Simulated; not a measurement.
A thermal frame of Si (diamond structure), cell Si64, begun in the crystal structure [in the run: it stayed crystalline; mean temperature 862 K (target 840 K); density 2.25 g/cm³, volume +4 % from the start crystal's; mean pressure 0.4 GPa against a target of 0], from MD with PBE at 840 K. Method: PBE (plane waves, PAW).

- plane-wave cutoff: 420 eV
- k-points: Γ only
- Fermi-Dirac width: 0.072 eV
- spin: not polarised; no spin-orbit coupling

A check of the k-sampling: on the last frame of the same run a denser mesh moved the PBE forces by 0.037 eV/Å rms, the static pressure by -0.60 GPa and the free energy by -102 meV/atom.

```xyz
64
Lattice="10.9876 0.0000 0.0000 0.0000 10.9876 0.0000 0.0000 0.0000 10.9876" Properties=species:S:1:pos:R:3:forces:R:3 pbc="T T T"
Si    0.0428    0.1317    2.6513   0.222  -1.984   0.870
Si    1.7224    4.1765    1.4809  -1.165   0.254   0.248
Si    0.2471    2.8438    0.1414  -0.339  -0.842  -0.370
Si    1.3170    1.3960    4.0697   1.354   1.291  -0.157
Si    2.9897    0.4550   -0.0162  -0.942  -0.383   0.322
Si    4.4102    4.3477    4.2665   0.002  -0.070  -0.874
Si    3.0803    2.9413    2.8834  -0.751  -0.599   0.652
Si    4.4294    1.6356    1.5025  -0.214  -0.597  -0.243
Si    0.1852    0.2273    8.2111  -0.248  -0.911  -0.717
Si    1.3502    4.3971    6.9064   0.797  -1.123  -1.425
Si   -0.0731    2.8452    5.3331   1.599   0.355   1.245
Si    1.5317    1.6292    9.4317   0.793   0.557   1.196
Si    2.7407    0.1238    5.4460   0.741  -0.351  -0.155
Si    4.3536    4.2453    9.6300   0.814   0.042  -1.548
Si    2.9701    3.0171    8.0632  -1.028   0.600   0.923
Si    4.1449    1.6008    6.6783  -1.349  -1.574   1.350
Si    0.1734    5.5559    2.8775   1.559   1.175  -1.688
Si    1.4333    9.8756    1.1465   0.998   0.406   0.934
Si    0.2500    8.3346   -0.1034  -0.262   0.227   0.540
Si    1.5989    7.0090    4.2392  -0.903   0.575  -1.718
Si    2.9845    5.4961   -0.0088  -0.081   0.032   0.964
Si    4.3925    9.8355    4.1313  -2.309  -1.147   0.553
Si    2.7989    8.4624    2.6447   0.287   0.503   0.815
Si    4.1305    7.0111    1.3685   0.691   0.785  -1.217
Si    0.1127    5.6158    8.3962  -0.536   0.388   0.071
Si    1.4872    9.6907    6.8479   0.106  -0.174   1.038
Si    0.1255    8.3334    5.4818  -0.376  -0.816   1.238
Si    1.5648    6.8411    9.8286   0.333   0.420  -1.870
Si    2.8761    5.6574    5.4994   0.806   0.120   1.244
Si    4.2725   10.0350    9.7004   0.838  -1.631  -0.870
Si    2.9149    8.3605    8.4785   0.044   0.657  -0.951
Si    4.3082    7.1464    6.8561  -0.161   0.205  -0.373
Si    5.6728    0.0488    2.8256   0.847   0.763  -2.695
Si    7.0753    4.4075    1.1918  -1.774  -0.790   0.340
Si    5.7584    2.8542   -0.0294   0.487  -0.377  -0.472
Si    7.0481    1.5425    3.8504  -0.420   1.191   1.103
Si    8.4654    0.0535    0.0078  -0.047  -0.970  -0.180
Si    9.7465    4.4300    4.1984  -0.864  -1.393  -1.133
Si    8.3128    3.1370    2.5752   0.981  -1.044   1.500
Si    9.5865    1.3626    1.5089   0.236   2.490  -1.108
Si    5.5901    0.3585    8.1042  -0.919  -0.785   0.778
Si    7.0089    4.1054    6.8308   0.236   0.622  -0.337
Si    5.5873    2.7134    5.5476   2.236   1.657  -2.439
Si    7.1723    1.2611    9.5469  -0.565   2.451  -0.199
Si    8.2543    0.3387    5.3872   1.117  -1.756   0.321
Si    9.8324    4.0974    9.6648   0.065   0.595   0.737
Si    8.4785    2.9180    8.2138  -0.519  -1.087   0.391
Si    9.7303    1.5211    6.8090  -0.277  -0.127   0.086
Si    5.6648    5.7541    2.4906  -0.424  -0.939   1.809
Si    7.0010    9.6519    1.2265   0.304   0.045   1.372
Si    5.7768    8.3346   -0.1893  -1.995   0.338   0.496
Si    6.9983    6.9506    3.9902   0.101   0.121   0.940
Si    8.4650    5.5730   -0.0249   0.801   0.793  -2.227
Si    9.7055    9.5453    4.1370  -0.661   1.500  -0.686
Si    8.3517    8.1834    2.6297   1.281   0.847  -0.788
Si    9.9292    6.8741    1.1418  -0.480   0.403   2.377
Si    5.7868    5.7446    7.9836  -0.676  -0.944   1.366
Si    6.8930    9.9435    6.8592   1.741  -0.076  -0.084
Si    5.8597    8.5529    5.4215  -1.532  -1.630  -0.144
Si    7.1155    6.9700    9.4908   0.375  -0.002   0.015
Si    8.3855    5.6521    5.5079  -1.637  -0.214   0.213
Si    9.9184    9.7324    9.6196  -0.424   0.523  -0.486
Si    8.4411    8.4983    8.2361  -1.365   1.300   0.476
Si    9.4521    6.8702    7.1348   2.446   0.104  -1.369
```

```json
{
 "free energy on this k-sampling (the code's own zero, frozen cores included)": "-40677.3 eV",
 "static pressure (no kinetic part)": "0.23 GPa",
 "rms_force_component": "1.014 eV/Å",
 "largest_force": "3.70 eV/Å on atom 43"
}
```
